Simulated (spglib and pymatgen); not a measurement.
```cif
data_CaNi5
_chemical_formula_sum 'Ca1 Ni5'
_space_group_name_H-M_alt 'P6/mmm'
_space_group_IT_number 191
_space_group_name_Hall '-P 6 2'
_cell_length_a 4.87494
_cell_length_b 4.87494
_cell_length_c 3.89507
_cell_angle_alpha 90.000
_cell_angle_beta 90.000
_cell_angle_gamma 120.000
loop_
_atom_site_label
_atom_site_type_symbol
_atom_site_symmetry_multiplicity
_atom_site_Wyckoff_symbol
_atom_site_fract_x
_atom_site_fract_y
_atom_site_fract_z
_atom_site_occupancy
Ca1 Ca 1 a 0.00000 0.00000 0.00000 1
Ni1 Ni 3 g 0.50000 0.50000 0.50000 1
Ni2 Ni 2 c 0.33333 0.66667 0.00000 1
```

### Question
Which lines does a powder of this crystal give with neutron radiation (λ = 1.5401 Å)?

### Answer
Simulated powder pattern, neutron, λ = 1.5401 Å (kinematic, ideal powder, no thermal factors, coherent scattering alone; the 30 strongest lines at most, above 1 %, up to 2θ = 90°):

```json
[
 {"2θ (°)": "21.02", "d (Å)": "4.222", "I/Imax (%)": "39", "hkl": "(1 0 -1 0)"},
 {"2θ (°)": "22.80", "d (Å)": "3.895", "I/Imax (%)": "1.4", "hkl": "(0001)"},
 {"2θ (°)": "31.21", "d (Å)": "2.863", "I/Imax (%)": "3.2", "hkl": "(1 0 -1 1)"},
 {"2θ (°)": "36.83", "d (Å)": "2.437", "I/Imax (%)": "12", "hkl": "(1 1 -2 0)"},
 {"2θ (°)": "42.79", "d (Å)": "2.111", "I/Imax (%)": "26", "hkl": "(2 0 -2 0)"},
 {"2θ (°)": "43.76", "d (Å)": "2.066", "I/Imax (%)": "100", "hkl": "(1 1 -2 1)"},
 {"2θ (°)": "46.58", "d (Å)": "1.948", "I/Imax (%)": "37", "hkl": "(0002)"},
 {"2θ (°)": "49.03", "d (Å)": "1.856", "I/Imax (%)": "86", "hkl": "(2 0 -2 1)"},
 {"2θ (°)": "51.63", "d (Å)": "1.768", "I/Imax (%)": "15", "hkl": "(1 0 -1 2)"},
 {"2θ (°)": "57.71", "d (Å)": "1.596", "I/Imax (%)": "13", "hkl": "(2 1 -3 0)"},
 {"2θ (°)": "60.81", "d (Å)": "1.522", "I/Imax (%)": "10", "hkl": "(1 1 -2 2)"},
 {"2θ (°)": "62.87", "d (Å)": "1.477", "I/Imax (%)": "1.9", "hkl": "(2 1 -3 1)"},
 {"2θ (°)": "65.09", "d (Å)": "1.431", "I/Imax (%)": "27", "hkl": "(2 0 -2 2)"},
 {"2θ (°)": "66.35", "d (Å)": "1.407", "I/Imax (%)": "4.6", "hkl": "(3 0 -3 0)"},
 {"2θ (°)": "71.16", "d (Å)": "1.324", "I/Imax (%)": "47", "hkl": "(3 0 -3 1)"},
 {"2θ (°)": "77.20", "d (Å)": "1.234", "I/Imax (%)": "17", "hkl": "(2 1 -3 2)"},
 {"2θ (°)": "78.37", "d (Å)": "1.219", "I/Imax (%)": "52", "hkl": "(2 2 -4 0)"},
 {"2θ (°)": "82.24", "d (Å)": "1.171", "I/Imax (%)": "7.9", "hkl": "(3 1 -4 0)"},
 {"2θ (°)": "84.44", "d (Å)": "1.146", "I/Imax (%)": "39", "hkl": "(1 1 -2 3)"},
 {"2θ (°)": "84.92", "d (Å)": "1.141", "I/Imax (%)": "6.8", "hkl": "(3 0 -3 2)"},
 {"2θ (°)": "86.74", "d (Å)": "1.121", "I/Imax (%)": "1.3", "hkl": "(3 1 -4 1)"},
 {"2θ (°)": "88.26", "d (Å)": "1.106", "I/Imax (%)": "39", "hkl": "(2 0 -2 3)"}
]
```

The structure is the DFT-relaxed one (GGA, GGA+U or r2SCAN) of Materials Project entry mp-774. (spglib and pymatgen; tolerance 0.01 Å.)
